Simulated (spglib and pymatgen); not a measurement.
# Ca(ZnSb)₂: a form to analyse

```
CELL_PARAMETERS angstrom
      4.44944     0.00000     0.00000
     -2.22472     3.85333     0.00000
      0.00000     0.00000     7.46421
ATOMIC_POSITIONS crystal
  Ca 0.00000 0.00000 0.00000
  Zn 0.33333 0.66667 0.63387
  Zn 0.66667 0.33333 0.36613
  Sb 0.33333 0.66667 0.25921
  Sb 0.66667 0.33333 0.74079
```

Question: Compute the reciprocal basis b1, b2, b3 (a_i·b_j = 2π δ_ij).

Answer: rows in 1/Å:
```
1.4121  0.8153  0.0000
0.0000  1.6306  0.0000
0.0000  0.0000  0.8418
```

Zone volume 1.938 Å⁻³.

Question: How many irreducible k-points remain of a Γ-centred 11×11×6 mesh, with time reversal?

Answer: 84 of 726.

Structure: Materials Project mp-7429, relaxed with DFT. Worked out with spglib and pymatgen to 0.01 Å.
